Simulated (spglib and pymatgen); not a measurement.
```cif
data_O75P18Si15
_chemical_formula_sum 'Si15 P18 O75'
_space_group_name_H-M_alt 'R-3 :H'
_space_group_IT_number 148
_space_group_name_Hall '-R 3'
_cell_length_a 7.86545
_cell_length_b 7.86545
_cell_length_c 24.12586
_cell_angle_alpha 90.000
_cell_angle_beta 90.000
_cell_angle_gamma 120.000
loop_
_atom_site_label
_atom_site_type_symbol
_atom_site_symmetry_multiplicity
_atom_site_Wyckoff_symbol
_atom_site_fract_x
_atom_site_fract_y
_atom_site_fract_z
_atom_site_occupancy
Si1 Si 3 a 0.00000 0.00000 0.00000 1
Si2 Si 6 c 0.00000 0.00000 0.18013 1
Si3 Si 6 c 0.00000 0.00000 0.43387 1
P1 P 18 f 0.28567 0.26643 0.09233 1
O1 O 18 f 0.20567 0.07843 0.22193 1
O2 O 18 f 0.18257 0.20083 0.40983 1
O3 O 3 b 0.00000 0.00000 0.50000 1
O4 O 18 f 0.13077 0.21253 0.13743 1
O5 O 18 f 0.20917 0.14363 0.04073 1
```

Question: List the strongest reflections for Mo Kα radiation (λ = 0.71073 Å).

Answer: Simulated powder pattern, Mo Kα, λ = 0.71073 Å (kinematic, ideal powder, no thermal factors, no anomalous dispersion; the 30 strongest lines at most, above 1 %, up to 2θ = 45°):

```json
[
 {"2θ (°)": "5.07", "I/Imax (%)": "54", "hkl": "(0003)"},
 {"2θ (°)": "6.21", "I/Imax (%)": "35", "hkl": "(1 0 -1 1)"},
 {"2θ (°)": "6.87", "I/Imax (%)": "16", "hkl": "(0 1 -1 2)"},
 {"2θ (°)": "10.14", "I/Imax (%)": "25", "hkl": "(0006)"},
 {"2θ (°)": "10.36", "I/Imax (%)": "21", "hkl": "(0 1 -1 5)"},
 {"2θ (°)": "10.37", "I/Imax (%)": "13", "hkl": "(1 1 -2 0)"},
 {"2θ (°)": "11.55", "I/Imax (%)": "100", "hkl": "(2 -1 -1 3)+(1 1 -2 3)"},
 {"2θ (°)": "12.10", "I/Imax (%)": "9.4", "hkl": "(0 2 -2 1)"},
 {"2θ (°)": "14.52", "I/Imax (%)": "18", "hkl": "(2 -1 -1 6)+(1 1 -2 6)"},
 {"2θ (°)": "14.68", "I/Imax (%)": "28", "hkl": "(2 0 -2 5)"},
 {"2θ (°)": "15.96", "I/Imax (%)": "7.6", "hkl": "(3 -1 -2 1)+(2 1 -3 1)"},
 {"2θ (°)": "16.23", "I/Imax (%)": "4.6", "hkl": "(1 2 -3 2)+(3 -2 -1 2)"},
 {"2θ (°)": "17.26", "I/Imax (%)": "9.8", "hkl": "(2 1 -3 4)+(3 -1 -2 4)"},
 {"2θ (°)": "18.11", "I/Imax (%)": "5.7", "hkl": "(2 0 -2 8)"},
 {"2θ (°)": "18.46", "I/Imax (%)": "8.8", "hkl": "(1 1 -2 9)+(2 -1 -1 9)"},
 {"2θ (°)": "18.72", "I/Imax (%)": "3.9", "hkl": "(3 0 -3 3)+(0 3 -3 3)"},
 {"2θ (°)": "19.84", "I/Imax (%)": "6.0", "hkl": "(3 -1 -2 7)+(2 1 -3 7)"},
 {"2θ (°)": "20.71", "I/Imax (%)": "14", "hkl": "(0 3 -3 6)+(3 0 -3 6)"},
 {"2θ (°)": "21.95", "I/Imax (%)": "3.9", "hkl": "(4 -1 -3 2)+(3 1 -4 2)"},
 {"2θ (°)": "23.21", "I/Imax (%)": "6.1", "hkl": "(2 2 -4 6)+(4 -2 -2 6)"},
 {"2θ (°)": "24.58", "I/Imax (%)": "5.4", "hkl": "(1 2 -3 11)+(3 -2 -1 11)"},
 {"2θ (°)": "25.65", "I/Imax (%)": "7.1", "hkl": "(4 -1 -3 8)+(3 1 -4 8)"},
 {"2θ (°)": "27.31", "I/Imax (%)": "12", "hkl": "(3 0 -3 12)+(0 3 -3 12)"},
 {"2θ (°)": "27.66", "I/Imax (%)": "11", "hkl": "(4 1 -5 0)+(5 -3 -2 5)"},
 {"2θ (°)": "28.75", "I/Imax (%)": "9.7", "hkl": "(4 -1 -3 11)+(3 1 -4 11)"},
 {"2θ (°)": "28.92", "I/Imax (%)": "4.8", "hkl": "(3 2 -5 7)+(5 -2 -3 7)"},
 {"2θ (°)": "29.87", "I/Imax (%)": "5.2", "hkl": "(0 2 -2 16)"},
 {"2θ (°)": "31.46", "I/Imax (%)": "6.8", "hkl": "(3 3 -6 0)+(5 0 -5 5)"},
 {"2θ (°)": "34.87", "I/Imax (%)": "6.2", "hkl": "(1 5 -6 5)+(6 -5 -1 5)"},
 {"2θ (°)": "36.54", "I/Imax (%)": "4.0", "hkl": "(1 5 -6 8)+(6 -5 -1 8)"}
]
```

The structure is the DFT-relaxed one (GGA, GGA+U or r2SCAN) of Materials Project entry mp-3273. Analysis: spglib and pymatgen, 0.01 Å.
